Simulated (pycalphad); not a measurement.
An equivalent pycalphad script:

```python
from pycalphad import Database, equilibrium, calculate, variables as v
import numpy as np
db = Database('COST507.tdb')
comps = ['CU', 'MG', 'VA']
phases = ['CUMG2', 'FCC_A1', 'HCP_A3', 'LAVES_C15', 'LIQUID']
eq = equilibrium(db, comps, phases, {v.X('MG'): 0.6585, v.T: np.arange(1600, 349, -40), v.P: 101325, v.N: 1}, output=['HM', 'SM'])
```

Computed with pycalphad from the COST 507 light-alloy database (1999), at 1 atm. No gas phase is included, though pure Mg would boil below 1600 K. The data set is of 1999 and partly superseded. Phase fractions are per mole of atoms. Kinetics are ignored, which matters at the lower temperatures.

Results at three of the temperatures:

```
T = 1360.00 K, P = 101325 Pa, N = 1 mol of atoms
G = -88302 J/mol, H = 33973 J/mol, S = 89.91 J/(mol K)  (SER reference)
chemical potentials (J/mol): Cu -98169, Mg -83185
phase             fraction      x(Cu)      x(Mg)
LIQUID              1.0000     0.3415     0.6585
```

```
T = 1200.00 K, P = 101325 Pa, N = 1 mol of atoms
G = -74242 J/mol, H = 28682 J/mol, S = 85.77 J/(mol K)  (SER reference)
chemical potentials (J/mol): Cu -83946, Mg -69209
phase             fraction      x(Cu)      x(Mg)
LIQUID              1.0000     0.3415     0.6585
```

```
T = 880.00 K, P = 101325 Pa, N = 1 mol of atoms
G = -48330 J/mol, H = 18295 J/mol, S = 75.71 J/(mol K)  (SER reference)
chemical potentials (J/mol): Cu -57501, Mg -43573
phase             fraction      x(Cu)      x(Mg)
LIQUID              1.0000     0.3415     0.6585
```

Changes of the phase set, refined by bisection:

```json
[
 {"T (K)": "840.6", "phases above": "liquid", "phases below": "CUMG2 + liquid"},
 {"T (K)": "825.5", "phases above": "CUMG2 + liquid", "phases below": "CUMG2 + LAVES_C15"}
]
```

Database names, with the compositions (at.%) that they take in these runs: CUMG2: Mg 67 Cu 33; LAVES_C15: Cu 65-67 Mg 33-35.
